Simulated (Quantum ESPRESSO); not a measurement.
```xyz
5
Lattice="5.7435 0.0000 0.0000 0.0000 6.3385 0.0000 0.0000 0.0000 5.7435" Properties=species:S:1:pos:R:3 pbc="T T T"
Cs     0.0000     0.0000     0.0000
Ca     2.8718     3.1692     2.8718
I      2.8718     0.0000     2.8718
Br     0.0000     3.1692     2.8718
Br     2.8718     3.1692     0.0000
```
The cell was made here from a computed Materials Project entry: one of 3 Br replaced by I, cell and atoms relaxed (PBE without dispersion, pw.x of a modified build of Quantum ESPRESSO, symmetry kept). The parent is CsCaBr3 in Pm-3m; whether this form has been observed was not checked. The swapped cell is a model, not a known phase. Stability against distortions was not tested.

A lattice sum over point charges, one formal value an element (Cs +1, Ca +2, Br -1, I -1), with no Sternheimer factor, costs far less than a self-consistent run. Taken along the main axis of each site's self-consistent tensor, it gives:

```json
[
 {"site": "Cs (atom 1)", "V along that axis, point charges (a.u.)": "0.000"},
 {"site": "Ca (atom 2)", "V along that axis, point charges (a.u.)": "0.007"},
 {"site": "I (atom 3)", "V along that axis, point charges (a.u.)": "0.021"},
 {"site": "Br (atoms 4, 5)", "V along that axis, point charges (a.u.)": "0.036"}
]
```

### Question
How do the values of a PBE PAW density (pw.x of Quantum ESPRESSO, JTH datasets) with the all-electron reconstruction of Petrilli and co-workers compare?

### Answer
| site | Vzz, PAW (a.u.) | PAW over point charges |
|---|---|---|
| Cs | 0.116 | – |
| Ca | 0.168 | 26 |
| I | 1.571 | 76 |
| Br | 1.108 | 31 |
  Cores are frozen. Against all-electron runs on small test molecules, this scheme's |Vzz| missed by −5 % on Br. Cs, Ca, I had no test against all-electron runs. Spin–orbit coupling is left out, a limit on Cs, I.
